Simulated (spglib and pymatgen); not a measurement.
```
Al2FeO4
1.0
    0.00000     4.06335     4.06335
    4.06335     0.00000     4.06335
    4.06335     4.06335     0.00000
Al Fe O
4 2 8
Cartesian
  5.07919   5.07919   5.07919
  5.07919   3.04751   3.04751
  3.04751   3.04751   5.07919
  3.04751   5.07919   3.04751
  0.00000   0.00000   0.00000
  2.03167   2.03167   2.03167
  6.98709   6.98709   6.98709
  3.17128   4.95542   4.95542
  5.20296   5.20296   6.98709
  4.95542   3.17128   4.95542
  6.98709   5.20296   5.20296
  3.17128   3.17128   3.17128
  5.20296   6.98709   5.20296
  4.95542   4.95542   3.17128
```

**Question.** Give the reciprocal lattice vectors (with 2π) and the volume of the Brillouin zone.

**Answer.** rows in 1/Å:
```
-0.7732   0.7732   0.7732
 0.7732  -0.7732   0.7732
 0.7732   0.7732  -0.7732
```

Zone volume 1.849 Å⁻³.

**Question.** Reduce the Γ-centred 8×8×8 Monkhorst–Pack mesh by symmetry and time reversal: how many points are left?

**Answer.** 29 of 512.

The structure is the DFT-relaxed one (GGA, GGA+U or r2SCAN) of Materials Project entry mp-30084. By spglib and pymatgen, symprec 0.01 Å.
